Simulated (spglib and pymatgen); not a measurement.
**Ta3Sb in Pm-3n**

Space group Pm-3n (No. 223); a = b = c = 5.2751 Å, α = β = γ = 90.00°

```json
[
 {"atom": "Ta", "site": "6c", "symmetry": "-4m.2", "x": "0.0000", "y": "0.5000", "z": "0.2500"},
 {"atom": "Sb", "site": "2a", "symmetry": "m-3.", "x": "0.0000", "y": "0.0000", "z": "0.0000"}
]
```

Describe the stacking of atomic layers parallel to (211) and the surface mesh of an ideal cut.

Surface mesh 7.460 Å × 9.137 Å, angle 90.0°, area 68.16 Å². The stacking repeats (up to a lateral shift) every 2.154 Å. Layers (atoms within 0.1 Å grouped), per mesh:

```tsv
layer	height (Å)	atoms	gap to next (Å)
1	0.00	Ta2	0.54
2	0.54	Sb2 Ta2	0.54
3	1.08	Ta2	1.08
```

Structure: Materials Project mp-541, relaxed with DFT. Worked out with spglib and pymatgen to 0.01 Å.
